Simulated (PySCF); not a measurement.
Gas-phase reaction: SeF6 + 4 Si ⇌ SiSe + 3 SiF2

Computed with PySCF and rigid-rotor harmonic-oscillator thermochemistry at 1 bar. † marks an energy on the PBE0/def2-TZVP geometry and frequencies. Open shells (unrestricted): Si (multiplicity 3); the rest are closed-shell singlets. Spin-orbit splitting is ignored; it lowers the true energy and changes the entropy of Si. Se: all electrons, no relativistic terms.

ωB97M-V/def2-TZVP† gives ΔH°(298 K) = -2407 kJ.

### Question
What do PBE/def2-TZVP†, M06-2X/def2-TZVP†, ωB97X-V/def2-TZVP† give?

### Answer
PBE/def2-TZVP†: -2305 kJ; M06-2X/def2-TZVP†: -2390 kJ; ωB97X-V/def2-TZVP†: -2350 kJ. For scale, ΔH°(298 K) is -2407 kJ at this level, -2350 kJ at ωB97X-V/def2-TZVP†, and runs from -2407 to -2079 kJ over the 19 levels computed.
